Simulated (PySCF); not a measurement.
Gas-phase reaction: 2 WF4NH + H2 + 4 F ⇌ 2 WF6 + 2 NH2

Energies from PySCF, thermal terms from the rigid-rotor harmonic-oscillator model, ideal gas at 1 bar. † marks an energy on the PBE0/def2-TZVP geometry and frequencies. CCSD(T) freezes the core. Open shells (unrestricted): F (multiplicity 2, electronic degeneracy 6), NH2 (multiplicity 2); the rest are closed-shell singlets. Spin-orbit splitting is ignored; it lowers the true energy and changes the entropy of F. W: scalar-relativistic def2 core potential, no spin-orbit coupling. WF4NH: computed as isolated molecules; such fragments, hydroxides, amides, oligomers or adducts are transient or little studied in the gas. CCSD(T) isn't extrapolated to the basis-set limit. The harmonic model lacks anharmonicity and excited electronic states, which grow with temperature; levels with a mode under 35 cm⁻¹ are left out. Soft modes under 120 cm⁻¹ make the harmonic entropy rough for WF4NH. Warning, large T1 diagnostic: WF6 (CCSD(T)/def2-SVP†).

ΔH° and ΔS° at 298 K: BLYP/def2-TZVP† -1222 kJ, -372 J/K; CCSD(T)/def2-SVP† -1038 kJ, -372 J/K; HF/def2-TZVP† -778 kJ, -372 J/K; M06-2X/def2-TZVP† -1106 kJ, -372 J/K; PBE0/def2-QZVP† -1176 kJ, -372 J/K.

**Question.** With the heat capacities included, give log10 K (1 bar) at 800, 1000, 1200, 1600, 2000 K from BLYP/def2-TZVP†, CCSD(T)/def2-SVP†, HF/def2-TZVP†, M06-2X/def2-TZVP†, PBE0/def2-QZVP†.

**Answer.** 
```tsv
T (K)	BLYP/def2-TZVP†	CCSD(T)/def2-SVP†	HF/def2-TZVP†	M06-2X/def2-TZVP†	PBE0/def2-QZVP†
800	59.9	47.9	30.9	52.4	56.9
1000	43.8	34.2	20.6	37.8	41.4
1200	33.0	25.0	13.7	28.0	31.0
1600	19.5	13.5	5.0	15.8	18.0
2000	11.4	6.6	-0.2	8.4	10.2
```
